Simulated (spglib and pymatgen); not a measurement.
**Pr₃(GeRh)₂ in Pbcm**

Space group Pbcm (No. 57); a = 5.7262 Å, b = 8.1172 Å, c = 13.5417 Å, α = 90.00°, β = 90.00°, γ = 90.00°

| atom | site | symmetry | x | y | z |
|---|---|---|---|---|---|
| Pr | 4d | ..m | 0.6402 | 0.2501 | 0.2500 |
| Pr | 8e | 1 | 0.1441 | 0.3907 | 0.0992 |
| Ge | 4d | ..m | 0.1476 | 0.1036 | 0.2500 |
| Ge | 4c | 2.. | 0.6469 | 0.2500 | 0.0000 |
| Rh | 8e | 1 | 0.3803 | 0.0378 | 0.0909 |

Describe the stacking of atomic layers parallel to (110) and the surface mesh of an ideal cut.

Surface mesh 9.934 Å × 13.542 Å, angle 90.0°, area 134.52 Å². The stacking repeats (up to a lateral shift) every 4.679 Å. Layers (atoms within 0.1 Å grouped), per mesh:

```csv
layer,height (Å),atoms,gap to next (Å)
1,0.02,Ge2 Pr2,0.24
2,0.25,Rh2,0.45
3,0.70,Ge Pr2,0.77
4,1.47,Rh2,0.21
5,1.68,Ge Pr2,0.35
6,2.03,Pr2 Ge,0.21
7,2.24,Rh2,0.77
8,3.01,Pr2 Ge,0.45
9,3.46,Rh2,0.24
10,3.70,Pr2 Ge2,1.00
```

The structure is the DFT-relaxed one (GGA, GGA+U or r2SCAN) of Materials Project entry mp-1209485. Analysis: spglib and pymatgen, 0.01 Å.
